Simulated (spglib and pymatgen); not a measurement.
Space group C2/m (No. 12); a = 18.231 Å, b = 5.052 Å, c = 7.775 Å, α = 90.00°, β = 115.13°, γ = 90.00°

| atom | site | symmetry | x | y | z |
|---|---|---|---|---|---|
| Ti | 4i | m | 0.1427 | 0.5000 | 0.0321 |
| Ti | 4i | m | 0.1430 | 0.0000 | 0.2518 |
| Ti | 4i | m | 0.0652 | 0.0000 | 0.8073 |
| V | 8j | 1 | 0.3091 | 0.2512 | 0.3086 |
| V | 4i | m | 0.0647 | 0.5000 | 0.3212 |
| Ge | 4i | m | 0.4333 | 0.0000 | 0.3424 |
| Ge | 4i | m | 0.0686 | 0.0000 | 0.4714 |
| Ge | 4g | 2 | 0.0000 | 0.2536 | 0.0000 |
| Ge | 4i | m | 0.2146 | 0.0000 | 0.0121 |
| Ge | 4i | m | 0.2875 | 0.0000 | 0.5847 |

Do the factor-group analysis of the Γ-point phonons.

Point group 2/m, 22 atoms in the primitive cell, 66 modes. Γ = 20Ag + 13Bg + 12Au + 21Bu. Acoustic: Au + 2Bu. IR active: 11Au + 19Bu. Raman active: 20Ag + 13Bg. Silent: none. (Labels as in phonopy's character tables, standard setting.)

State what symmetry allows for the dielectric, piezoelectric and elastic tensors.

Point group: 2/m
Centre of inversion: yes
Chiral (Sohncke) group: no
Spontaneous polarisation: forbidden
Dielectric tensor: 4 independent; non-zero ε11, ε22, ε33, ε13
Piezoelectric tensor: all zero
Elastic tensor: 13 independent; non-zero C11, C12, C13, C15, C22, C23, C25, C33, C35, C44, C46, C55, C66

(Cartesian frame: b along y, a along x; Voigt indices.)

Structure: Materials Project mp-1217226, relaxed with DFT. By spglib and pymatgen, symprec 0.01 Å.
